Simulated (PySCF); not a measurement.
Gas-phase reaction: GeO2 + 2 H2O2 → Ge(OH)4 + 2 O

Method: PySCF energies plus ideal-gas RRHO corrections (1 bar). S°(298 K) at PBE0/def2-TZVP differs from the NASA 1993 table for H2O2 (-8 J/mol/K); whether the harmonic model or the table's entry is off was not settled. † marks an energy on the PBE0/def2-TZVP geometry and frequencies; other levels use their own. CCSD(T) freezes the core. 6-31G* has spherical d functions here. Open shells (unrestricted): O (multiplicity 3, electronic degeneracy 9); the rest are closed-shell singlets. Spin-orbit splitting is ignored; it lowers the true energy and changes the entropy of O. B3LYP is the form with VWN-RPA correlation. Ge: all electrons, no relativistic terms. No R ln 2 is added for the mirror-image form of H2O2. GeO2, Ge(OH)4: computed as isolated molecules; such fragments, hydroxides, amides, oligomers or adducts are transient or little studied in the gas. CCSD(T) isn't extrapolated to the basis-set limit; its ΔH°(298 K) is -232.5 kJ in def2-SVP and -205.3 kJ in def2-TZVPP. The harmonic model lacks anharmonicity and excited electronic states, which grow with temperature; levels with a mode under 35 cm⁻¹ are left out. Internal rotation in H2O2, Ge(OH)4 is treated as a harmonic vibration of one conformer, which makes the entropy rough. Warning, large T1 diagnostic: GeO2 (CCSD(T)/def2-SVP†).

```tsv
level	ΔE electronic, kJ	ΔH°(298 K), kJ	ΔS°(298 K), J/K	ΔG°(800 K), kJ
B3LYP/6-31G*	-117	-124	-27	-111
B3LYP/def2-TZVP†	-124	-132	-22	-124
BLYP/def2-TZVP†	-4	-12	-22	-4
CCSD(T)/def2-SVP†	-225	-232	-22	-224
M06-2X/def2-TZVP†	-224	-232	-22	-224
PBE/def2-SVP	-7	-13	-25	-2
PBE/def2-TZVP†	2	-6	-22	2
r2SCAN/def2-TZVP†	-140	-148	-22	-140
LDA/def2-TZVP†	91	83	-22	91
ωB97X-V/def2-TZVP†	-169	-176	-22	-168
```
ΔH° is lowest at CCSD(T)/def2-SVP† and highest at LDA/def2-TZVP†. No reference value is set beside these.
